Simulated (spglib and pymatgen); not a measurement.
# Ba3SmB24 in P4/mmm

Space group P4/mmm (No. 123); a = 4.2300 Å, b = 4.2300 Å, c = 16.9455 Å, α = 90.00°, β = 90.00°, γ = 90.00°

| atom | site | symmetry | x | y | z |
|---|---|---|---|---|---|
| Ba | 2g | 4mm | 0.0000 | 0.0000 | 0.2488 |
| Ba | 1b | 4/mmm | 0.0000 | 0.0000 | 0.5000 |
| Sm | 1a | 4/mmm | 0.0000 | 0.0000 | 0.0000 |
| B | 8t | .m. | 0.2027 | 0.5000 | 0.1210 |
| B | 8t | .m. | 0.2047 | 0.5000 | 0.3739 |
| B | 2h | 4mm | 0.5000 | 0.5000 | 0.1959 |
| B | 2h | 4mm | 0.5000 | 0.5000 | 0.4480 |
| B | 2h | 4mm | 0.5000 | 0.5000 | 0.2997 |
| B | 2h | 4mm | 0.5000 | 0.5000 | 0.0486 |

Task: List all atoms of the conventional cell.

Result: 28 atoms, in fractional coordinates:

```tsv
atom	x	y	z
Ba	0.0000	0.0000	0.2488
Ba	0.0000	0.0000	0.7512
Ba	0.0000	0.0000	0.5000
Sm	0.0000	0.0000	0.0000
B	0.2027	0.5000	0.1210
B	0.2027	0.5000	0.8790
B	0.5000	0.2027	0.1210
B	0.5000	0.2027	0.8790
B	0.5000	0.7973	0.1210
B	0.5000	0.7973	0.8790
B	0.7973	0.5000	0.1210
B	0.7973	0.5000	0.8790
B	0.2047	0.5000	0.3739
B	0.2047	0.5000	0.6261
B	0.5000	0.2047	0.3739
B	0.5000	0.2047	0.6261
B	0.5000	0.7953	0.3739
B	0.5000	0.7953	0.6261
B	0.7953	0.5000	0.3739
B	0.7953	0.5000	0.6261
B	0.5000	0.5000	0.1959
B	0.5000	0.5000	0.8041
B	0.5000	0.5000	0.4480
B	0.5000	0.5000	0.5520
B	0.5000	0.5000	0.2997
B	0.5000	0.5000	0.7003
B	0.5000	0.5000	0.0486
B	0.5000	0.5000	0.9514
```

Structure: Materials Project mp-1228060, relaxed with DFT. Analysis: spglib and pymatgen, 0.01 Å.
